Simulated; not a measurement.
Output of an unnamed-code run (abridged):

```
WARN output.stress: scf.convergence.dr2_threshold = 1e-7 eV (the SCF's general default) is looser than the 1.2e-9 eV advised for a printed stress (1e-10 eV for …
WARN output.stress: scf.exx.energy_threshold = 1e-6 eV is looser than the 1.2e-7 eV advised for a stress under a hybrid functional (1e-8 eV for each atom of …
WARN dft: RAYON_NUM_THREADS=1 ignored (pool sized by the plan → 1); use --threads N
Pseudopotentials: kind: paw
Pseudopotential: Li, paw, valence charge 3
Pseudopotential: Sc, paw, valence charge 11
Pseudopotential: F, paw, valence charge 7
davidson cushion auto → on  (no smearing: the cushion is to keep the highest requested band from converging to the state above it …
Crystal: 12 atoms, lattice volume = 138.980 Å³
Basis set: ecut = 420 eV, 2721 PW (Γ), exchange–correlation on 90×90×90 points (8 copies of the dense FFT grid, shifted against one another)
Bands: 54, of which v1, the nominal top of the filled ones, is band 42 counted from 1 (41 counted from 0)
Symmetry: 8 space group operations
Space group: I41/a (ITA 88), of the structure as read, at distance tolerance 5.2e-5 Å
k-points: 6 of 27
PAW frozen core: Sc, regenerated for the run's functional, and the local potential with it
PAW frozen core: F, regenerated for the run's functional, and the local potential with it
Initial density: superposition of atomic densities (neutral atoms: chi_scale 0, normalization atom), corrected by the library's trained network
Initial wavefunctions: pseudopotential atomic-orbital guess
Eigensolver: davidson
Functional: x = pbe(κ = 0.804, μ = 0.2195149727645171), c = pbe(β = 0.06672455060314922), warm-up for x = pbe(κ = 0.804, μ = 0.2195149727645171) + 0.25 (exact − pbe) at short range (hse, ω = 0.20786987370883472 Å⁻¹), c = pbe(β = [...]
   [... inner SCF lines left out ...]
SCF 1 stopped early in 3 iterations: F = -11168.662527 eV  dr2 = 8.87e-5
Functional: x = pbe(κ = 0.804, μ = 0.2195149727645171) + 0.25 (exact − pbe) at short range (hse, ω = 0.20786987370883472 Å⁻¹), c = pbe(β = 0.06672455060314922); HSE06 as pw.x's `hse` composes it (authors' and Libxc's form: `xc: wpbeh`)
Exchange kernel: α = 0.2500, screened, ω = 0.2079 Å⁻¹, Wigner–Seitz truncation, v(0) = 1034.3675 eV·Å³, q-mesh 3×3×3, nearest image of the exchange supercell L = 15.51 Å, pair-density grid 32×32×32, without the augmentation charges, whose exchange [...]
SCF 2 stopped early in 6 iterations: F = -11168.450520 eV  dr2 = 8.97e-6
hybrid outer 1: dexx = +4.196e-2 eV, tail = 9.03e-5 eV
Exchange kernel: α = 0.2500, screened, ω = 0.2079 Å⁻¹, Wigner–Seitz truncation, v(0) = 1034.3675 eV·Å³, q-mesh 3×3×3, nearest image of the exchange supercell L = 15.51 Å, pair-density grid 32×32×32, without the augmentation charges, whose exchange [...]
SCF 3 converged in 4 iterations: F = -11168.450534 eV  dr2 = 2.28e-9
hybrid outer 2: dexx = +2.062e-6 eV, tail = 4.44e-8 eV, Δε = 1.30e-3 eV (about 3.04e-5 eV left of the loop's levels), ΔF = 1.27e-2 eV/Å (tail 1.42e-3)
Exchange kernel: α = 0.2500, screened, ω = 0.2079 Å⁻¹, Wigner–Seitz truncation, v(0) = 1034.3675 eV·Å³, q-mesh 3×3×3, nearest image of the exchange supercell L = 15.51 Å, pair-density grid 32×32×32, without the augmentation charges, whose exchange [...]
SCF 4 converged in 2 iterations: F = -11168.450534 eV  dr2 = 2.08e-10
hybrid outer 3: dexx = +8.566e-10 eV, tail = 6.37e-10 eV, Δε = 6.39e-5 eV (about 9.46e-6 eV left of the loop's levels), ΔF = 1.54e-4 eV/Å (tail 9.69e-5)
hybrid SCF converged: 3 outer / 12 inner (+3 warm-up), last move |dexx| = 8.57e-10 eV, tail = 6.37e-10 eV
Stability not checked (fock_operator)
Free energy (F): -11168.450534 eV
Frozen-core exchange: fock
Harris-Foulkes:  -11168.450534 eV  (|F-HF|=6.00e-11)
Internal energy: -11168.450534 eV  (E = F + TS)
E sigma→0 (E₀):  -11168.450534 eV
Fermi energy:    0.409901 eV
--- Per-component energies (eV) ---
  E_band       = -1070.656733
  E_kinetic    = 2228.340011
  E_local      = -6729.635194  (includes V_loc(G=0)·N_el)
  E_nonlocal   = 656.168636
  E_hartree    = 2433.507177
  E_xc         = -699.648870
  E_vxc        = -881.957204  (∫ρ·V_xc dr)
  E_exx        = -303.743420  (= α·E_x^exact, valence–valence)
  E_paw        = -3422.407898  (= ΣΔE_a)
  E_vpaw       = -603.117348  (= ΣTr[D̂ρ^β])
  E_aug_tail   = 0.016452  (compensation charges beyond the density's cutoff)
  E_ewald      = -5330.480666
  E_core_change = -0.566761  (= ΣΔE_core)
  E_smearing   = -0.000000  (= −TS)
  E_closure    = 0.000001  (closes the sum)
  Σ components = -11168.450534   (vs F -11168.450534, Δ=0.00e0)
--- Forces (eV/Å), atoms counted from 1 ---
  atom   1  Li     0.00000000     0.00000000     0.00000000
  atom   2  Li     0.00000000     0.00000000     0.00000000
  atom   3  Sc     0.00000000     0.00000000     0.00000000
  atom   4  Sc     0.00000000     0.00000000     0.00000000
  atom   5  F      0.36490102     0.20764061     0.01471582
  atom   6  F     -0.20764061     0.36490102     0.01471582
  atom   7  F     -0.36490102    -0.20764061     0.01471582
  atom   8  F      0.20764061    -0.36490102     0.01471582
  atom   9  F     -0.36490102    -0.20764061    -0.01471582
  atom  10  F      0.20764061    -0.36490102    -0.01471582
  atom  11  F      0.36490102     0.20764061    -0.01471582
  atom  12  F     -0.20764061     0.36490102    -0.01471582
  max |Σ_I F_I| component: 2.78e-17 eV/Å
--- Stress (GPa, compression-positive) ---
       -9.912020       0.000007       0.000000
       -0.000007      -9.912020       0.000000
        0.000000       0.000000      -9.299106
  P = ⅓ Tr σ = -9.7077 GPa (-97.077 kbar)
  The stress holds the Pulay correction. Without it, at fixed plane waves, as pw.x and ABINIT print it: P = -10.0458 GPa
--- Band table (eV; the first three rows and the last of 6) ---
  k-point 0: bands = ["-49.7366", "-49.7231", "-42.4989", "-42.4971", "-26.8668", "-26.8133", "-26.8133", "-26.7580", "-26.7580", "-26.6283", "-21.4784", "-20.7662", "-20.7084", "-20.7084", "-20.7066", "-20.6590", "-20.6590", "-20.5504", "-2.5808", [...]
  k-point 1: bands = ["-49.7332", "-49.7264", "-42.4985", "-42.4976", "-26.8815", "-26.8504", "-26.8024", "-26.7760", "-26.6986", "-26.6381", "-21.2350", "-20.8653", "-20.8023", "-20.7830", "-20.6962", "-20.6811", "-20.6180", "-20.5661", "-2.6192", [...]
  k-point 2: bands = ["-49.7343", "-49.7254", "-42.4986", "-42.4974", "-26.8694", "-26.8444", "-26.8310", "-26.7340", "-26.7201", "-26.6446", "-21.3209", "-20.8479", "-20.7853", "-20.7371", "-20.6924", "-20.6726", "-20.6302", "-20.5569", "-2.5576", [...]
  k-point 5: bands = ["-49.7315", "-49.7281", "-42.4983", "-42.4978", "-26.8865", "-26.8643", "-26.7844", "-26.7513", "-26.7021", "-26.6582", "-21.1510", "-21.0038", "-20.7653", "-20.7409", "-20.7074", "-20.6832", "-20.6212", "-20.5732", "-2.6327", [...]
```

The structure:

```xyz
12
Lattice="-2.5844 2.5844 5.2019 2.5844 -2.5844 5.2019 2.5844 2.5844 -5.2019" Properties=species:S:1:pos:R:3 pbc="T T T"
Li     0.0000     0.0000     0.0000
Li     0.0000     2.5844     2.6010
Sc     2.5844     0.0000     2.6010
Sc     0.0000     0.0000     5.2019
F      1.4969     0.9211     0.8372
F      1.6633     1.4969    -1.7638
F      1.0875     1.6633     6.0391
F      0.9211     1.0875     3.4382
F      1.0875    -0.9211     6.9657
F      0.9211     3.6719    -0.8372
F      1.4969     3.5056     1.7638
F      1.6633    -1.0875     4.3647
```

### Question
Write an input that gives this output.

### Answer
Other spellings and defaults could give the same log, and not every line can be read from it. The input that was run (DFT, HSE06, plane waves, default PAW files made with PBE):

Input for the unnamed code:
```yaml
crystal:
  lattice:
    - [-2.584423, 2.584423, 5.201939]
    - [2.584423, -2.584423, 5.201939]
    - [2.584423, 2.584423, -5.201939]
  atoms:
    - { symbol: Li, position: [0.000000, 0.000000, 0.000000] }
    - { symbol: Li, position: [0.750000, 0.250000, 0.500000] }
    - { symbol: Sc, position: [0.250000, 0.750000, 0.500000] }
    - { symbol: Sc, position: [0.500000, 0.500000, 0.000000] }
    - { symbol: F, position: [0.258680, 0.370080, 0.467820] }
    - { symbol: F, position: [0.120080, 0.152260, 0.611400] }
    - { symbol: F, position: [0.902260, 0.790860, 0.532180] }
    - { symbol: F, position: [0.540860, 0.508680, 0.388600] }
    - { symbol: F, position: [0.491320, 0.879920, 0.032180] }
    - { symbol: F, position: [0.629920, 0.097740, 0.888600] }
    - { symbol: F, position: [0.847740, 0.459140, 0.967820] }
    - { symbol: F, position: [0.209140, 0.741320, 0.111400] }
basis:
  ecutwfc: 420.0
kpoints:
  mp_grid:
    grid: [3, 3, 3]
hamiltonian:
  xc: hse06
  pseudopotentials:
    kind: paw
scf:
  occupations:
    method: fixed
output:
  forces: true
  eigenvalues: true
  stress: true
```

The starting cell comes from a database of computed structures (which also holds hypothetical and non-ambient phases and stackings), without a prior relaxation at this level. Its lattice was rescaled by a random factor within 2.5 % of one. With a pressure of about -10 GPa the cell is away from its equilibrium volume at this level. The unnamed code's pressure includes its estimate of the finite-basis (Pulay) stress.

The unnamed code is a first-principles code.
